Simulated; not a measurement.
C2HF4, charge +3, singlet, geometry from GFN2-xTB of the parent state (a state made from the parent by changing its charge); the program with SVWN5/STO-3G.

The program was given this input:
Input for the program:
```yaml
crystal:
  periodic: [false, false, false]
  atoms:
    - {symbol: F, position_ang: [1.21847854, -1.25912768, 0.18892919]}
    - {symbol: C, position_ang: [0.71699438, -0.14123909, -0.08720669]}
    - {symbol: F, position_ang: [1.52571455, 0.72625040, -0.50054188]}
    - {symbol: C, position_ang: [-0.77317531, 0.06414834, -0.15981613]}
    - {symbol: F, position_ang: [-1.45496355, -0.71136926, 0.66033986]}
    - {symbol: F, position_ang: [-1.13970605, 1.32584409, -0.04713228]}
    - {symbol: H, position_ang: [-1.00862588, -0.27183330, -1.23221713]}
basis:
  gaussian:
    orbitals: STO-3G
hamiltonian:
  xc: {name: SVWN5}
total_charge: 3
```

Problem. Predict the main parts of the log of this run.

Solution. 
```
Functional definition: SVWN5
453 factors; integrals over basis functions are off by at most 3.7e-5 eV
mean field evaluation 1: about -12629.4392 eV, gradient 4.1e1 eV
mean field evaluation 2: about -12568.3858 eV, gradient 1.4e2 eV
mean field evaluation 4: about -12634.3197 eV, gradient 1.1e1 eV
mean field evaluation 8: about -12634.9343 eV, gradient 1.4e0 eV
mean field evaluation 16: about -12634.8294 eV, gradient 2.3e-3 eV
mean field evaluation 32: about -12630.9199 eV, gradient 1.0e-1 eV
mean field -12634.82935451 eV, -464.3214145833 hartree, gradient 3.8e-5 eV, S^2 0.000000; 3 other end points of the search recorded, 0 dependent functions left out
reference -12634.82936398 eV, -464.3214149314 hartree; 23, 23 occupied and 8, 8 virtual orbitals, 453 factors
Total energy: -12634.82936398 eV, -464.3214149314 hartree
```
